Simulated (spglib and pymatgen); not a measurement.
This cell was written in a non-standard basis with a shifted origin.

```yaml
crystal:
  lattice:
    - [6.97942, 0.00000, 0.00000]
    - [0.00000, 13.31521, 0.00000]
    - [5.73580, 13.31521, 12.97434]
  atoms:
    - { symbol: Cl, position: [0.79771, 0.83973, 0.68764] }
    - { symbol: Cl, position: [0.69071, 0.24373, 0.21044] }
    - { symbol: Cl, position: [0.86021, 0.08833, 0.13514] }
    - { symbol: Cl, position: [0.16051, 0.52633, 0.50104] }
    - { symbol: Cl, position: [0.54451, 0.60723, 0.06134] }
    - { symbol: Cl, position: [0.73151, 0.91653, 0.97784] }
    - { symbol: Cl, position: [0.23151, 0.02313, 0.47784] }
    - { symbol: Cl, position: [0.03231, 0.29153, 0.34574] }
    - { symbol: Cl, position: [0.59801, 0.11833, 0.55354] }
    - { symbol: Cl, position: [0.09801, 0.66993, 0.05354] }
    - { symbol: Cl, position: [0.66051, 0.36693, 0.00104] }
    - { symbol: Cl, position: [0.72671, 0.29013, 0.71084] }
    - { symbol: Cl, position: [0.22671, 0.18353, 0.21084] }
    - { symbol: Cl, position: [0.19071, 0.23073, 0.71044] }
    - { symbol: Cl, position: [0.26751, 0.97593, 0.97824] }
    - { symbol: Cl, position: [0.92591, 0.29433, 0.84294] }
    - { symbol: Cl, position: [0.76751, 0.96293, 0.47824] }
    - { symbol: Cl, position: [0.41371, 0.04123, 0.12734] }
    - { symbol: Cl, position: [0.29771, 0.68033, 0.18764] }
    - { symbol: Cl, position: [0.36021, 0.53673, 0.63514] }
    - { symbol: Cl, position: [0.04451, 0.16543, 0.56134] }
    - { symbol: Cl, position: [0.53231, 0.91233, 0.84574] }
    - { symbol: Cl, position: [0.42591, 0.91513, 0.34294] }
    - { symbol: Cl, position: [0.91371, 0.59943, 0.62734] }
    - { symbol: Te, position: [0.26901, 0.52843, 0.96554] }
    - { symbol: Te, position: [0.18921, 0.67823, 0.72314] }
    - { symbol: Te, position: [0.08881, 0.73203, 0.84124] }
    - { symbol: Te, position: [0.86941, 0.72583, 0.34744] }
    - { symbol: Te, position: [0.58881, 0.48083, 0.34124] }
    - { symbol: Te, position: [0.68921, 0.77083, 0.22314] }
    - { symbol: Te, position: [0.36941, 0.47463, 0.84744] }
    - { symbol: Te, position: [0.76901, 0.43583, 0.46554] }
    - { symbol: W, position: [0.91711, 0.06853, 0.51354] }
    - { symbol: W, position: [0.04111, 0.40693, 0.67514] }
    - { symbol: W, position: [0.41711, 0.79973, 0.01354] }
    - { symbol: W, position: [0.54111, 0.13813, 0.17514] }
```

Find the space group, the conventional cell and the occupied Wyckoff positions.

Monoclinic, point group 2/m, Pearson symbol mP36; the primitive cell holds 36 atoms. Sites, in one of the equivalent choices of origin:

Space group P2₁/c (No. 14); a = 6.9794 Å, b = 13.3152 Å, c = 13.0338 Å, α = γ = 90.00°, β = 95.48°

```json
[
 {"atom": "Te", "site": "4e", "symmetry": "1", "x": "0.1611", "y": "0.0463", "z": "0.1212"},
 {"atom": "Te", "site": "4e", "symmetry": "1", "x": "0.1434", "y": "0.8744", "z": "0.0031"},
 {"atom": "W", "site": "4e", "symmetry": "1", "x": "0.3572", "y": "0.3656", "z": "0.1692"},
 {"atom": "Cl", "site": "4e", "symmetry": "1", "x": "0.5324", "y": "0.2209", "z": "0.2170"},
 {"atom": "Cl", "site": "4e", "symmetry": "1", "x": "0.6359", "y": "0.4467", "z": "0.1335"},
 {"atom": "Cl", "site": "4e", "symmetry": "1", "x": "0.0781", "y": "0.2758", "z": "0.2092"},
 {"atom": "Cl", "site": "4e", "symmetry": "1", "x": "0.4119", "y": "0.4203", "z": "0.3433"},
 {"atom": "Cl", "site": "4e", "symmetry": "1", "x": "0.3046", "y": "0.3104", "z": "0.0014"},
 {"atom": "Cl", "site": "4e", "symmetry": "1", "x": "0.1723", "y": "0.5065", "z": "0.1339"}
]
```

The structure is the DFT-relaxed one (GGA, GGA+U or r2SCAN) of Materials Project entry mp-662513. Analysis: spglib and pymatgen, 0.01 Å.
